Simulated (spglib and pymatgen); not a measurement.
## ZnSn2H12(OF)6: one structure

Space group P-1 (No. 2); a = 7.0619 Å, b = 7.1518 Å, c = 7.1717 Å, α = 76.19°, β = 72.46°, γ = 79.76°

```csv
atom,site,symmetry,x,y,z
Zn,1a,-1,0.0000,0.0000,0.0000
Sn,2i,1,0.3231,0.3653,0.3106
H,2i,1,0.2489,0.2721,0.9151
H,2i,1,0.0727,0.3680,0.8141
H,2i,1,0.9020,0.2391,0.2522
H,2i,1,0.7903,0.0519,0.3602
H,2i,1,0.2353,0.9450,0.2570
H,2i,1,0.3494,0.8279,0.0848
O,2i,1,0.1554,0.2439,0.8492
O,2i,1,0.8271,0.1444,0.2307
O,2i,1,0.2155,0.8709,0.1647
F,2i,1,0.2694,0.0725,0.4092
F,2i,1,0.0317,0.4140,0.2716
F,2i,1,0.4211,0.3026,0.0202
```

Question: Which lines does a powder of this crystal give with Cu Kα radiation (λ = 1.54184 Å)?

Answer: Simulated powder pattern, Cu Kα, λ = 1.54184 Å (kinematic, ideal powder, no thermal factors, no anomalous dispersion; the 30 strongest lines at most, above 1 %, up to 2θ = 90°):

```csv
2θ (°),d (Å),I/Imax (%),hkl
15.98,5.546,18,(101)
17.75,4.998,100,(111)
19.51,4.550,83,(1 -1 0)
20.21,4.394,64,(0 -1 1)
21.15,4.200,62,(-1 0 1)
26.31,3.387,21,(102)
26.36,3.381,59,(201)
26.59,3.352,9.9,(002)
26.63,3.348,23,(021)
27.19,3.280,58,(012)
27.71,3.220,53,(120)
28.29,3.155,17,(210)
31.42,2.848,15,(0 -2 1)
35.71,2.514,12,(-2 1 1)
37.96,2.370,15,(2 -1 2)
39.17,2.300,9.7,(030)
39.84,2.263,19,(-1 2 2)
40.36,2.235,10,(003)
40.45,2.230,9.5,(300)
40.61,2.221,14,(213)
41.04,2.200,13,(312)
41.30,2.186,11,(123)
42.10,2.146,10,(2 2 -1)+(203)
42.52,2.126,11,(231)
42.84,2.111,13,(321)
43.55,2.078,17,(3 -1 1)
45.96,1.975,12,(1 3 -1)
46.22,1.964,16,(-1 1 3)
49.29,1.849,10,(303)
51.06,1.789,9.3,(033)
```

Structure: Materials Project mp-1194155, relaxed with DFT. Worked out with spglib and pymatgen to 0.01 Å.
